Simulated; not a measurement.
**Ta2NOF MXene monolayer in a perpendicular field**

Wanted: the out-of-plane response of the Ta2NOF MXene monolayer. A positive field points along +c.

Program: an electronic-structure code. Level of theory: plane-wave DFT, LDA, built-in PAW, in the first sound run; inputs show where later runs differ. Results are calculated unless marked as measured.

Most raw output is cut from this account.

## 1. Set-up

The cell holds 5 atoms: 1 F, 2 Ta, 1 N and 1 O. Its edges and angles: a = 3.155 Å, b = 3.155 Å, c = 40.551 Å, α = 90.0°, β = 90.0°, γ = 120.0°. Vacuum lies along c.

## 2. Relaxing the slab

The starting cell is a guess, so the in-plane lattice and the atoms are relaxed first, with the slab cut off from its images along the normal.

The input, input.yaml:

```yaml
crystal:
  lattice:
    - [3.15458, 0.0, 0.0]
    - [-1.57729, 2.7319464183, 0.0]
    - [0.0, 0.0, 40.5509642317]
  atoms:
    - { symbol: F, position: [0.3333333333, 0.6666666667, 0.4414198365] }
    - { symbol: Ta, position: [0.6666666667, 0.3333333333, 0.4671999046] }
    - { symbol: "N", position: [0.0, 0.0, 0.4978949386] }
    - { symbol: Ta, position: [0.3333333333, 0.6666666667, 0.5285899725] }
    - { symbol: O, position: [0.6666666667, 0.3333333333, 0.5585801635] }
  periodic: [true, true, false]
kpoints:
  mp_grid: { grid: [12, 12, 1] }
hamiltonian:
  xc: lda
scf:
  occupations: { method: fermi_dirac, width: 0.05 }
  convergence: { dr2_threshold: 1.0e-09 }
relax:
  f_tol: 0.004
  max_steps: 90
  cell: {}
output:
  write_potential: true
  write_density: true
  volumetric_format: npy
```

The run is started by

```
dft run input.yaml --threads 2 --pin off --max-ram 3072MiB --backend cpu --events-out ev --progress --plain --runs-dir out
```

Elapsed: 88 s, on 2 threads of AMD EPYC 7B13 (Zen 3), shared host; peak memory 0.6 GiB.

Step by step:

| step | energy less that of the first step (eV) | largest force component (eV/Å) | volume (Å³) |
| --- | --- | --- | --- |
| 1 | 0.0000 | 6.5586 | 349.47 |
| 2 | -1.3483 | 2.2399 | 345.77 |
| 3 | -1.4737 | 1.3938 | 337.04 |
| 4 | -1.5065 | 0.1642 | 339.59 |
| 5 | -1.5072 | 0.0398 | 339.63 |
| 6 | -1.5075 | 0.0176 | 339.35 |
| 7 | -1.5073 | 0.0109 | 339.56 |
| 8 | -1.5073 | 0.0002 | 339.56 |
| 9* | -1.5000 | 0.0006 | 339.56 |
| 10 | -1.5003 | 0.0023 | 339.21 |
| 11* | -1.5001 | 0.0023 | 339.21 |

Relaxation steps marked * repeat the geometry before them on a plane-wave basis chosen anew for their cell, so energy and pressure can jump there.

The run keeps the 6 symmetry operations that it works with, so distortions that break them were not tested.

| cell as run | before | after | change |
| --- | --- | --- | --- |
| a (Å) | 3.155 | 3.108 | -1.5 % |
| b (Å) | 3.155 | 3.108 | -1.5 % |

The atoms that moved most (Å, along periodic axes as changes of fractional coordinates times the final cell, across vacuum about the mean position):

| atom | dx | dy | dz | length |
| --- | --- | --- | --- | --- |
| Ta2 | 0.000 | 0.000 | 0.247 | 0.247 |
| O5 | 0.000 | 0.000 | -0.191 | 0.191 |
| F1 | 0.000 | 0.000 | -0.089 | 0.089 |
| N3 | 0.000 | 0.000 | 0.041 | 0.041 |
| Ta4 | 0.000 | 0.000 | -0.008 | 0.008 |

Final coordinates:

```xyz
5
Lattice="3.1079 0.0000 0.0000 -1.5540 2.6915 0.0000 0.0000 0.0000 40.5510" Properties=species:S:1:pos:R:3
F     0.0000    1.7944   17.8114
Ta    1.5540    0.8972   19.1920
N     0.0000    0.0000   20.2314
Ta    0.0000    1.7944   21.4267
O     1.5540    0.8972   22.4598
```

This step gave:

```yaml
energy_at_zero_smearing: -21091.8778 eV
```

The lattice constant a goes from 3.155 to 3.108 Å.

## 3. Single point, field 0, start network

A sawtooth potential applies the field, turning back in the middle of the vacuum. With the dipole correction the typed value is the field outside the slab. The induced dipole is small, so the SCF threshold is tight.

The cell differs from the one that the last finished run ended in (c 40.551 → 22.648 Å).

The input, input.yaml:

```yaml
crystal:
  lattice:
    - [3.1079106586, 0.0, 0.0]
    - [-1.5539553293, 2.691529583, 0.0]
    - [0.0, 0.0, 22.6484885698]
  atoms:
    - { symbol: F, position: [0.3333333333, 0.6666666667, 0.3973775103] }
    - { symbol: Ta, position: [0.6666666667, 0.3333333333, 0.4583392964] }
    - { symbol: "N", position: [0.0, 0.0, 0.5042290572] }
    - { symbol: Ta, position: [0.3333333333, 0.6666666667, 0.5570067134] }
    - { symbol: O, position: [0.6666666667, 0.3333333333, 0.6026224897] }
kpoints:
  mp_grid: { grid: [18, 18, 1] }
  band_path:
    path: [[0, 0, 0], [0.5, 0, 0], [0.33333333, 0.33333333, 0], [0, 0, 0]]
    npoints: 16
hamiltonian:
  xc: lda
scf:
  occupations: { method: fermi_dirac, width: 0.05 }
  convergence: { dr2_threshold: 1.0e-10 }
efield:
  axis: 3
  dipole_correction: true
  ramp_position: 0.97
  ramp_width: 0.06
  amplitude: 0
output:
  dos: { projected: true, e_range: [-6, 5] }
  bader: true
  write_potential: true
  write_density: true
  volumetric_format: npy
  elf: true
```

It took 48 s on 2 threads; peak memory 0.55 GiB; 95 s of CPU time.

Numbers from this step:

```yaml
energy_at_zero_smearing: -21091.8673 eV
work_function_upper_face: 5.204 eV
work_function_lower_face: 3.934 eV
dipole_along_the_normal: -0.05870 e·Å
step_between_the_vacuum_levels: 1.270 eV
```

Running mean over a fixed 2.7 Å (it still follows the layers) of the planar mean; the ramp of the sawtooth is left out. Table of electron's electrostatic potential energy less the Fermi level by z:

z (Å), electron's electrostatic potential energy less the Fermi level (eV) and a bar from the least value:
```
      3.0        3.9 ############################
      3.5        3.9 ############################
      4.0        3.9 ############################
      4.5        3.9 ############################
      5.0        3.9 ############################
      5.5        3.9 ############################
      6.0        3.9 ############################
      6.5        3.9 ############################
      7.0        3.8 ############################
      7.5        2.7 ###########################
      8.0        0.7 ########################
      8.5       -1.8 ####################
      9.0       -5.7 ###############
      9.5       -9.8 #########
     10.0      -12.6 #####
     10.5      -13.9 ###
     11.0      -15.1 #
     11.5      -16.1 
     12.0      -15.3 #
     12.5      -14.2 ###
     13.0      -12.0 ######
     13.5       -8.9 ##########
     14.0       -4.5 ################
     14.5       -0.3 ######################
     15.0        2.9 ###########################
     15.5        4.7 #############################
     16.0        5.1 ##############################
     16.5        5.2 ##############################
     17.0        5.2 ##############################
     17.5        5.2 ##############################
     18.0        5.2 ##############################
     18.5        5.2 ##############################
     19.0        5.2 ##############################
     19.5        5.2 ##############################
```

The density of states has structure finer than the step of the table below, so its rows give means over 0.2 eV, whole bins alone (the curve runs from -6 to 1.2 eV). Peaks (eV: height): -5.53: 17.7, -5.17: 14.2, -4.81: 6.01, -2.06: 3.28, 0.92: 7.52.

Table of density of states by energy, zero at the Fermi level; means over each step:

| energy (eV) | density of states (states/eV a cell) |
| --- | --- |
| -5.8 | 0.223 |
| -5.6 | 6.36 |
| -5.4 | 3.60 |
| -5.2 | 5.76 |
| -5.0 | 2.14 |
| -4.8 | 2.02 |
| -4.6 | 0 |
| -4.4 | 0 |
| -4.2 | 0 |
| -4.0 | 0 |
| -3.8 | 0 |
| -3.6 | 0 |
| -3.4 | 0 |
| -3.2 | 0 |
| -3.0 | 0.0509 |
| -2.8 | 1.99 |
| -2.6 | 1.68 |
| -2.4 | 1.62 |
| -2.2 | 2.00 |
| -2.0 | 1.67 |
| -1.8 | 0.700 |
| -1.6 | 1.10 |
| -1.4 | 1.58 |
| -1.2 | 1.15 |
| -1.0 | 0.896 |
| -0.8 | 1.10 |
| -0.6 | 1.65 |
| -0.4 | 1.38 |
| -0.2 | 1.09 |
| 0.0 | 1.12 |
| 0.2 | 1.02 |
| 0.4 | 0.980 |
| 0.6 | 1.01 |
| 0.8 | 1.28 |
| 1.0 | 2.87 |

Projected DOS per atom over height of the atomic layer and energy from the Fermi level. Layers: F Ta N Ta O from below.

Ten even steps from '_' (0.00 states/eV) to '@' (4.19 states/eV), each cell a mean:
```
__::__..__
__..______
__..______
__..______
__..______
__..__..__
__..______
__..__..__
__..__..__
__..______
__::__..__
__..____..
__________
__________
__________
__________
__________
__________
________::
____....**
____..::@@
__________
```
Columns: height of the atomic layer (Å) from 9 to 13.6 (not evenly spaced); rows upwards: energy from the Fermi level (eV) from -5.96 to 1.15.

Electronic bands along the path, in eV, zero at the Fermi level:

| point | band 19 | band 20 | band 21 | band 22 | band 23 | band 24 | band 25 | band 26 |
| --- | --- | --- | --- | --- | --- | --- | --- | --- |
| Γ | -5.21 | -5.19 | -1.70 | -1.70 | -0.63 | 0.97 | 1.18 | 1.50 |
| halfway | -5.51 | -4.96 | -2.59 | -0.45 | -0.38 | 1.21 | 2.10 | 2.26 |
| M | -5.66 | -5.29 | -2.89 | 1.19 | 1.34 | 1.59 | 2.21 | 3.13 |
| halfway | -5.57 | -5.16 | -2.42 | 0.33 | 0.62 | 1.58 | 2.40 | 2.87 |
| K | -5.43 | -5.24 | -1.11 | -0.82 | -0.38 | 1.87 | 2.13 | 2.94 |
| halfway | -5.57 | -4.91 | -2.04 | -1.68 | 0.79 | 1.79 | 1.81 | 2.03 |
| Γ | -5.21 | -5.19 | -1.70 | -1.70 | -0.63 | 0.97 | 1.18 | 1.50 |

Valence density in the ca plane at fractional y = 0.333, with atoms of Ta and O within 0.2 Å of it. It is the smooth field of the valence electrons, not physical close to the nuclei.

Ten steps, logarithmic in the rise over the least value, from '0' (0.0 e/Å³) to '9' (6.6 e/Å³), each cell a mean:
```
00000000011235776443345654200000000000000000
00000000001258998533347896310000000000000000
00000000001258888633357997410000000000000000
00000000001247888533346886310000000000000000
00000000012235665443444553200000000000000000
00000000023333344444554321000000000000000000
00000000023433334555554321000000000000000000
00000000012333444444454332100000000000000000
```
Columns run along c (16.0 Å, from fractional 0.23 to 0.93 of the cell), rows up along a (3.1 Å). Atoms in or near the plane, at fractional coordinates: Ta at (0.46, 0.67), O at (0.60, 0.67).

Electrostatic potential energy in the ca plane at fractional y = 0.333, with atoms of Ta and O within 0.2 Å of it. With pseudopotentials it is smooth inside the atoms' cores, unlike the true potential.

Values in eV, 5 rows by 16 columns, each cell a mean:
```
  6   6   6   4 -10 -35  -9  -3 -14   2   7   7   7   7   6   6
  6   6   6   4 -18 -44 -16   0 -36  -9   7   7   7   7   6   6
  6   6   6   4 -10 -35 -10  -3 -15   1   7   7   7   7   6   6
  6   6   6   4   0  -6  -4 -14  -5   5   7   7   7   7   6   6
  6   6   6   5   0  -5  -4 -15  -5   5   7   7   7   7   6   6
```
Columns run along c (16.0 Å, from fractional 0.23 to 0.93 of the cell; values clipped at the 3rd and 97th percentile), rows up along a (3.1 Å). Atoms in or near the plane, at fractional coordinates: Ta at (0.46, 0.67), O at (0.60, 0.67).

ELF in the ca plane at fractional y = 0.333, with atoms of Ta and O within 0.2 Å of it. It is the smooth field of the valence electrons, not physical close to the nuclei.

Ten even steps from '0' (0.00) to '9' (0.85), each cell a mean:
```
00000000000000001114663232125888520000000000
00000000000000000148667332258889852000000000
00000000000000000158227522268569952000000000
00000000000000000137777332148899841000000000
00000000000000012113653332124787520000000000
00000000000000135421123542232222100000000000
00000000000000246631235652342100000000000000
00000000000000134421223542221233100000000000
```
Columns run along c (16.0 Å, from fractional 0.13 to 0.83 of the cell), rows up along a (3.1 Å). Atoms in or near the plane, at fractional coordinates: Ta at (0.46, 0.67), O at (0.60, 0.67).

The work function of the upper face is 5.20 eV.

## 4. Atoms held, field 0.1 V/Å

input.yaml: that of step 3 with these lines changed.

```diff
@@ -24,8 +24,6 @@
   dipole_correction: true
-  ramp_position: 0.97
-  ramp_width: 0.06
-  amplitude: 0
+  ramp_position: 0.9279
+  ramp_width: 0.1485
+  amplitude: 0.1
 output:
-  dos: { projected: true, e_range: [-6, 5] }
-  bader: true
   write_potential: true
@@ -33,2 +31 @@
   volumetric_format: npy
-  elf: true
```

Run time: 16 s. Hardware: 2 threads; peak memory 0.54 GiB.

The dipole is -0.0339 e·Å, 0.0248 e·Å from its value without field.

## 5. Atoms held, field -0.1 V/Å

input.yaml: that of step 4 with these lines changed.

```diff
@@ -26,3 +26,3 @@
   ramp_width: 0.1485
-  amplitude: 0.1
+  amplitude: -0.1
 output:
```

Elapsed: 16 s, on 2 threads; peak memory 0.54 GiB; 31 s of CPU time.

The dipole is -0.0835 e·Å, -0.0248 e·Å from its value without field.

## 6. Single point, field 0.5 V/Å

input.yaml: that of step 5 with these lines changed.

```diff
@@ -24,5 +24,5 @@
   dipole_correction: true
-  ramp_position: 0.9279
-  ramp_width: 0.1485
-  amplitude: -0.1
+  ramp_position: 0.8558
+  ramp_width: 0.2927
+  amplitude: 0.5
 output:
```

It took 16 s on 2 threads; peak memory 0.54 GiB.

The dipole is 0.0654 e·Å, 0.124 e·Å from its value without field.

## 7. Atoms held, field -0.3 V/Å

input.yaml: that of step 6 with these lines changed.

```diff
@@ -24,6 +24,8 @@
   dipole_correction: true
-  ramp_position: 0.8558
-  ramp_width: 0.2927
-  amplitude: 0.5
+  ramp_position: 0.9247
+  ramp_width: 0.1548
+  amplitude: -0.3
 output:
+  dos: { projected: true, e_range: [-6, 5] }
+  bader: true
   write_potential: true
@@ -31 +33,2 @@
   volumetric_format: npy
+  elf: true
```

Run time: 48 s. Hardware: 2 threads; peak memory 0.54 GiB.

The dipole is -0.133 e·Å, -0.0742 e·Å from its value without field.

## 8. Response, atoms held

This step: plane-wave DFT, LDA, built-in PAW; response to a field along the normal, atoms held.

The dipoles give the slope, and the difference of two potentials shows where the field is screened.

Numbers from this step:

```
equivalent conductor thickness p/(ε₀AE) : 5.357 Å
distance between the outer atoms        : 4.648 Å
```

Dipole of the cell against applied field:

| applied field (V/Å) | dipole of the cell (e·Å) |
| --- | --- |
| -0.300 | -0.133 |
| -0.100 | -0.0835 |
| 0.000 | -0.0587 |
| 0.100 | -0.0339 |
| 0.500 | 0.0654 |

Local field over the applied field, running mean. From the potentials at -0.1 and 0.1 V/Å; running mean over 2.5 Å. Table of local field over applied field by z:

| z (Å) | local field over applied field |
| --- | --- |
| 4.5 | 1.000 |
| 5.0 | 1.000 |
| 5.5 | 0.999 |
| 6.0 | 0.995 |
| 6.5 | 0.984 |
| 7.0 | 0.947 |
| 7.5 | 0.863 |
| 8.0 | 0.739 |
| 8.5 | 0.588 |
| 9.0 | 0.428 |
| 9.5 | 0.273 |
| 10.0 | 0.155 |
| 10.5 | 0.0748 |
| 11.0 | 0.0327 |
| 11.5 | 0.0145 |
| 12.0 | 0.0228 |
| 12.5 | 0.0653 |
| 13.0 | 0.147 |
| 13.5 | 0.277 |
| 14.0 | 0.441 |
| 14.5 | 0.617 |
| 15.0 | 0.776 |
| 15.5 | 0.898 |
| 16.0 | 0.965 |
| 16.5 | 0.989 |
| 17.0 | 0.997 |
| 17.5 | 0.999 |
| 18.0 | 1.000 |
| 18.5 | 1.000 |

Electrons, planar mean, per unit field. Induced electron density against z:

z (Å), induced electron density (e/Å³ per V/Å) and a bar from the least value:
```
     4.11    0.00000 ################
     4.53    0.00000 ################
     4.95    0.00000 ################
     5.24    0.00000 ################
     5.66    0.00001 ################
     6.09    0.00002 ################
     6.51    0.00006 ################
     6.79    0.00013 ################
     7.22    0.00036 #################
     7.64    0.00100 ####################
     8.07    0.00232 ##########################
     8.35    0.00321 ##############################
     8.78    0.00172 #######################
     9.20    0.00216 #########################
     9.63    0.00071 ###################
     9.91    0.00099 ####################
    10.33    0.00125 #####################
    10.76    0.00054 ##################
    11.18    0.00032 #################
    11.47   -0.00040 ##############
    11.89   -0.00061 #############
    12.32   -0.00024 ###############
    12.74   -0.00038 ##############
    13.02   -0.00021 ###############
    13.45   -0.00218 ######
    13.87   -0.00190 #######
    14.30   -0.00359 
    14.58   -0.00293 ###
    15.00   -0.00145 #########
    15.43   -0.00057 #############
    15.85   -0.00020 ###############
    16.14   -0.00010 ###############
    16.56   -0.00003 ################
    16.99   -0.00001 ################
    17.41    0.00000 ################
    17.69    0.00000 ################
    18.12    0.00000 ################
    18.54    0.00000 ################
```

By hand: between -0.1 and 0.1 V/Å the dipole changes by 0.04953 e·Å, a slope of 0.2476 e·Å²/V. A perfect conductor of thickness t has p = ε₀AEt, so t = 180.95 × 0.2476 / 8.365 = 5.36 Å (e/ε₀ = 180.95 V·Å, A in Å²).

The induced dipole is that of a conductor 5.36 Å thick.

## 9. Same geometry, cutoff 420 eV, functional LDA

This step: plane-wave DFT, LDA, built-in PAW.

The geometry is kept and the functional is LDA; other changes against the main runs: SCF threshold 1.0e-10 → 1.0e-09 eV and k-mesh 18×18×1 → 6×6×1.

input.yaml, the sections that differ from step 7:

```yaml
kpoints:
  mp_grid: { grid: [6, 6, 1] }
scf:
  occupations: { method: fermi_dirac, width: 0.05 }
  convergence: { dr2_threshold: 1.0e-09 }
efield:
  axis: 3
  dipole_correction: true
  ramp_position: 0.9279
  ramp_width: 0.1485
  amplitude: 0.1
output:
  write_potential: true
  write_density: true
  volumetric_format: npy
# crystal, hamiltonian: as in step 7
```

Elapsed: 2.5 s, on 2 threads; peak memory 0.41 GiB.

Numbers from this step:

```yaml
energy_at_zero_smearing: -21091.8681 eV
dipole_along_the_normal: -0.03579 e·Å
```

The dipole is -0.0358 e·Å.

## 10. Same geometry, cutoff 420 eV, functional LDA (run 2)

The same run in the opposite field.

input.yaml: that of step 9 with these lines changed.

```diff
@@ -23,3 +23,3 @@
   ramp_width: 0.1485
-  amplitude: 0.1
+  amplitude: -0.1
 output:
```

Run time: 3.3 s. Hardware: 2 threads; peak memory 0.41 GiB.

The dipole is -0.0853 e·Å.

## 11. Response at this level

This step: plane-wave DFT, LDA, built-in PAW; response to a field along the normal, atoms held.

The two signs of the field give the slope at this level.

This step gave:

| Quantity | Value |
| --- | --- |
| equivalent conductor thickness p/(ε₀AE) | 5.351 Å |

The induced dipole is that of a conductor 5.35 Å thick.

## 12. Same geometry, cutoff 420 eV, functional PBE

This step: plane-wave DFT, PBE, built-in PAW.

The geometry is kept and the functional is PBE; other changes against the main runs: SCF threshold 1.0e-10 → 1.0e-09 eV and k-mesh 18×18×1 → 6×6×1.

input.yaml: that of step 10 with these lines changed.

```diff
@@ -14,3 +14,3 @@
 hamiltonian:
-  xc: lda
+  xc: pbe
 scf:
@@ -23,3 +23,3 @@
   ramp_width: 0.1485
-  amplitude: -0.1
+  amplitude: 0.1
 output:
```

Run time: 2.7 s. Hardware: 2 threads; peak memory 0.42 GiB.

The dipole is -0.0356 e·Å.

## 13. Same geometry, cutoff 420 eV, functional PBE (run 2)

input.yaml: that of step 12 with these lines changed.

```diff
@@ -23,3 +23,3 @@
   ramp_width: 0.1485
-  amplitude: 0.1
+  amplitude: -0.1
 output:
```

Run time: 3.8 s. Hardware: 2 threads; peak memory 0.42 GiB; 6.7 s of CPU time.

The dipole is -0.0851 e·Å.

## 14. Response at this level

This step: plane-wave DFT, PBE, built-in PAW; response to a field along the normal, atoms held.

The induced dipole is that of a conductor 5.35 Å thick.

## 15. Same geometry, cutoff 500 eV, functional r2SCAN

This step: plane-wave DFT, r2SCAN, built-in PAW.

The geometry is kept and the functional is r2SCAN; other changes against the main runs: SCF threshold 1.0e-10 → 1.0e-09 eV, cutoff 420 → 500 and k-mesh 18×18×1 → 6×6×1.

input.yaml: that of step 13 with these lines changed.

```diff
@@ -14,3 +14,3 @@
 hamiltonian:
-  xc: pbe
+  xc: r2scan
 scf:
@@ -23,3 +23,3 @@
   ramp_width: 0.1485
-  amplitude: -0.1
+  amplitude: 0.1
 output:
```

Run time: 9.4 s. Hardware: 2 threads; peak memory 0.73 GiB; 17 s of CPU time.

The dipole is -0.0404 e·Å.

## 16. Same geometry, cutoff 500 eV, functional r2SCAN (run 2)

input.yaml: that of step 15 with these lines changed.

```diff
@@ -23,3 +23,3 @@
   ramp_width: 0.1485
-  amplitude: 0.1
+  amplitude: -0.1
 output:
```

The job ended after 7.5 s (2 threads; peak memory 0.73 GiB).

The dipole is -0.0891 e·Å.

[end of part 1 of 2]

[Logs are printed without paths, hosts, clocks, repeated set-up lines and the standing remarks that a program may print on its own settings, such as how far it seeks lower states.]

[Hosts, paths, dates, database ids (printed as entryN), source tags and the programs' standing remarks are cut or masked in the printed files.]

[Maps of the electrostatic potential energy from the program leave out the sawtooth potential of an applied field or a dipole correction, so their vacuum need not be flat; planar profiles and work functions include it.]
